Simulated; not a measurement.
# Convergence series on K3NaS2 (P-6m2, 6 atoms in the cell)

```yaml
crystal:
  lattice:
    - [5.19796, 0.00000, 0.00000]
    - [-2.59898, 4.50157, 0.00000]
    - [0.00000, 0.00000, 7.52256]
  atoms:
    - { symbol: K, position: [0.66667, 0.33333, 0.74770] }
    - { symbol: K, position: [0.66667, 0.33333, 0.25230] }
    - { symbol: K, position: [0.33333, 0.66667, 0.00000] }
    - { symbol: Na, position: [0.00000, 0.00000, 0.50000] }
    - { symbol: S, position: [0.33333, 0.66667, 0.50000] }
    - { symbol: S, position: [0.00000, 0.00000, 0.00000] }
```

Method: PBE0, default PAW files made with PBE (plane waves).

The starting cell comes from a database of computed structures (which also holds hypothetical and non-ambient phases and stackings), without a prior relaxation at this level. Its lattice was rescaled by a random factor within 2.5 % of one. The program's pressure includes its estimate of the finite-basis (Pulay) stress.

Held fixed: basis.ecutwfc = 30.9 Ry; hamiltonian.xc = pbe0; hamiltonian.pseudopotentials = {kind: paw} (the program's default PAW files); scf.occupations.method = fixed.

ΔF is the free energy per atom less that of the last row (6 6 4).

```
kpoints.mp_grid.grid  ΔF (meV/atom)  pressure (GPa)  largest force (eV/Å)  gap on the mesh (eV)  k-points  rough core time (s)
--------------------  -------------  --------------  --------------------  --------------------  --------  -------------------
3 3 2                          1.20           -1.70                 0.006                 3.316         6                   50
4 4 2                          0.40           -1.70                 0.008                 3.311         8                   80
4 4 3                          0.10           -1.70                 0.008                 3.302         8                  100
5 5 3                          0.02           -1.70                 0.008                 3.300        10                  200
6 6 4                          0.00           -1.70                 0.008                 3.298        21                  500
```

Energy within 0.5 meV/atom of the last row: from kpoints.mp_grid.grid = 4 4 2 on; the one before it is off by 1.2 meV/atom.

Gaps are taken between levels on the mesh.

Keys are those of the program.
